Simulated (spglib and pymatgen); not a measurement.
# TaMoN in P4/nmm

Space group P4/nmm, origin choice 1 (No. 129); a = b = 3.0947 Å, c = 7.8660 Å, α = β = γ = 90.00°

| atom | site | symmetry | x | y | z |
|---|---|---|---|---|---|
| Ta | 2c | 4mm | 0.5000 | 0.0000 | 0.3352 |
| Mo | 2c | 4mm | 0.0000 | 0.5000 | 0.0974 |
| N | 2c | 4mm | 0.0000 | 0.5000 | 0.3764 |

Problem. What layers does a cut along (001) meet, and what is the surface unit cell?

Solution. Surface mesh 3.095 Å × 3.095 Å, angle 90.0°, area 9.58 Å². The stacking repeats (up to a lateral shift) every 7.866 Å. Layers (atoms within 0.1 Å grouped), per mesh:

```tsv
layer	height (Å)	atoms	gap to next (Å)
1	0.00	N	0.32
2	0.32	Ta	1.87
3	2.19	Mo	1.53
4	3.73	Mo	1.87
5	5.60	Ta	0.32
6	5.92	N	1.94
```

Coordinates from mp-9587 of the Materials Project (computed, not measured). Analysis: spglib and pymatgen, 0.01 Å.
